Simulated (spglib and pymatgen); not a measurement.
## K₃FeS₃ in P2₁/c

```cif
data_Fe4K12S12
_chemical_formula_sum 'K12 Fe4 S12'
_space_group_name_H-M_alt 'P21/c'
_space_group_IT_number 14
_space_group_name_Hall '-P 2ybc'
_cell_length_a 7.72148
_cell_length_b 12.54521
_cell_length_c 10.12180
_cell_angle_alpha 90.000
_cell_angle_beta 127.498
_cell_angle_gamma 90.000
loop_
_atom_site_label
_atom_site_type_symbol
_atom_site_symmetry_multiplicity
_atom_site_Wyckoff_symbol
_atom_site_fract_x
_atom_site_fract_y
_atom_site_fract_z
_atom_site_occupancy
K1 K 4 e 0.35252 0.57999 0.10916 1
K2 K 4 e 0.38005 0.87052 0.02438 1
K3 K 4 e 0.13288 0.18975 0.42125 1
Fe1 Fe 4 e 0.06317 0.94162 0.16166 1
S1 S 4 e 0.14778 0.11017 0.12007 1
S2 S 4 e 0.12639 0.45336 0.23869 1
S3 S 4 e 0.65144 0.32982 0.18683 1
```

Problem. Do the factor-group analysis of the Γ-point phonons.

Solution. Point group 2/m, 28 atoms in the primitive cell, 84 modes. Γ = 21Ag + 21Bg + 21Au + 21Bu. Acoustic: Au + 2Bu. IR active: 20Au + 19Bu. Raman active: 21Ag + 21Bg. Silent: none. (Labels as in phonopy's character tables, standard setting.)

The structure is the DFT-relaxed one (GGA, GGA+U or r2SCAN) of Materials Project entry mp-1193931. By spglib and pymatgen, symprec 0.01 Å.
